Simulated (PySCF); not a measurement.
Gas-phase reaction: 2 SiHF2 + SiF4 ⇌ 2 SiF3 + SiH2F2

Method: PySCF energies (xtb for GFN2) plus ideal-gas RRHO corrections (1 bar). † marks an energy on the PBE0/def2-TZVP geometry and frequencies; other levels use their own. MP2 and CCSD(T) freeze the core. 6-31G* has spherical d functions here. Open shells (unrestricted): SiHF2 (multiplicity 2), SiF3 (multiplicity 2); the rest are closed-shell singlets. GFN2 has no spin-polarisation term. B3LYP is the form with VWN-RPA correlation. SiHF2: computed as isolated molecules; such fragments, hydroxides, amides, oligomers or adducts are transient or little studied in the gas. MP2 isn't extrapolated to the basis-set limit. CCSD(T) isn't extrapolated to the basis-set limit.

```
level              ΔH°(298 K), kJ
-----------------  --------------
B3LYP/6-31G*                   22
CCSD(T)/def2-SVP†             ___
GFN2-xTB                       36
HF/def2-TZVP†                  19
M06-2X/def2-TZVP†             ___
MP2/def2-TZVPP†               ___
PBE/def2-TZVP†                ___
PBE0/def2-QZVP†                19
PBE0/def2-SVP†                 20
PBE0/def2-TZVP                 19
```

Task: Fill in the missing entries.

Result: 
- CCSD(T)/def2-SVP†, ΔH°(298 K), kJ: 21
- M06-2X/def2-TZVP†, ΔH°(298 K), kJ: 17
- MP2/def2-TZVPP†, ΔH°(298 K), kJ: 14
- PBE/def2-TZVP†, ΔH°(298 K), kJ: 15
